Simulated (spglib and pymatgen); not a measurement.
**CoH6(SeO4)2 in P2₁/c**

Space group P2₁/c (No. 14); a = 7.2161 Å, b = 7.0053 Å, c = 8.4550 Å, α = 90.00°, β = 118.54°, γ = 90.00°

| atom | site | symmetry | x | y | z |
|---|---|---|---|---|---|
| Co | 2b | -1 | 0.5000 | 0.5000 | 0.5000 |
| H | 4e | 1 | 0.0051 | 0.5295 | 0.2642 |
| H | 4e | 1 | 0.6102 | 0.2054 | 0.3859 |
| H | 4e | 1 | 0.7137 | 0.3307 | 0.0978 |
| Se | 4e | 1 | 0.1762 | 0.2315 | 0.1228 |
| O | 4e | 1 | 0.4233 | 0.1652 | 0.1659 |
| O | 4e | 1 | 0.2221 | 0.4244 | 0.2596 |
| O | 4e | 1 | 0.1449 | 0.0427 | 0.2588 |
| O | 4e | 1 | 0.6935 | 0.2330 | 0.0057 |

Generate every atomic position in the conventional cell.

34 atoms, in fractional coordinates:

| atom | x | y | z |
|---|---|---|---|
| Co | 0.5000 | 0.0000 | 0.0000 |
| Co | 0.5000 | 0.5000 | 0.5000 |
| H | 0.0051 | 0.5295 | 0.2642 |
| H | 0.0051 | 0.9705 | 0.7642 |
| H | 0.9949 | 0.0295 | 0.2358 |
| H | 0.9949 | 0.4705 | 0.7358 |
| H | 0.3898 | 0.7054 | 0.1141 |
| H | 0.3898 | 0.7946 | 0.6141 |
| H | 0.6102 | 0.2054 | 0.3859 |
| H | 0.6102 | 0.2946 | 0.8859 |
| H | 0.2863 | 0.6693 | 0.9022 |
| H | 0.2863 | 0.8307 | 0.4022 |
| H | 0.7137 | 0.1693 | 0.5978 |
| H | 0.7137 | 0.3307 | 0.0978 |
| Se | 0.1762 | 0.2315 | 0.1228 |
| Se | 0.1762 | 0.2685 | 0.6228 |
| Se | 0.8238 | 0.7315 | 0.3772 |
| Se | 0.8238 | 0.7685 | 0.8772 |
| O | 0.4233 | 0.1652 | 0.1659 |
| O | 0.4233 | 0.3348 | 0.6659 |
| O | 0.5767 | 0.6652 | 0.3341 |
| O | 0.5767 | 0.8348 | 0.8341 |
| O | 0.2221 | 0.0756 | 0.7596 |
| O | 0.2221 | 0.4244 | 0.2596 |
| O | 0.7779 | 0.5756 | 0.7404 |
| O | 0.7779 | 0.9244 | 0.2404 |
| O | 0.1449 | 0.0427 | 0.2588 |
| O | 0.1449 | 0.4573 | 0.7588 |
| O | 0.8551 | 0.5427 | 0.2412 |
| O | 0.8551 | 0.9573 | 0.7412 |
| O | 0.3065 | 0.7330 | 0.4943 |
| O | 0.3065 | 0.7670 | 0.9943 |
| O | 0.6935 | 0.2330 | 0.0057 |
| O | 0.6935 | 0.2670 | 0.5057 |

The structure is the DFT-relaxed one (GGA, GGA+U or r2SCAN) of Materials Project entry mp-744574. Analysis: spglib and pymatgen, 0.01 Å.
